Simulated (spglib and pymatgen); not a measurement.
A powder of YRh5 is hexagonal.

Simulated powder pattern, Cu Kα, λ = 1.54184 Å (kinematic, ideal powder, no thermal factors, no anomalous dispersion; the 18 strongest lines at most, above 1 %, up to 2θ = 90°):

```tsv
2θ (°)	I/Imax (%)
19.51	30
28.45	12
34.14	18
39.62	28
40.15	100
41.71	34
45.02	47
46.44	5.7
53.27	3.7
54.95	9.0
57.68	3.3
58.88	17
65.18	23
71.89	19
75.08	15
78.46	8.6
86.71	24
88.98	6.5
```

**Question.** Index the lines and give the lattice centring and cell parameters.

**Answer.** Centring P, a = 5.253 Å, b = 5.253 Å, c = 4.331 Å, α = 90.00°, β = 90.00°, γ = 120.00°. Lines: 19.51° (1 0 -1 0), 28.45° (1 0 -1 1), 34.14° (1 1 -2 0), 39.62° (2 0 -2 0), 40.15° (1 1 -2 1), 41.71° (0002), 45.02° (2 0 -2 1), 46.44° (1 0 -1 2), 53.27° (2 1 -3 0), 54.95° (1 1 -2 2), 57.68° (2 1 -3 1), 58.88° (2 0 -2 2), 65.18° (3 0 -3 1), 71.89° (2 2 -4 0), 75.08° (1 1 -2 3), 78.46° (2 0 -2 3), 86.71° (2 2 -4 2), 88.98° (4 0 -4 1). The structure behind the pattern has space group P6/mmm (No. 191); the lines alone need not fix it.

Coordinates from mp-11565 of the Materials Project (computed, not measured). Analysis: spglib and pymatgen, 0.01 Å.
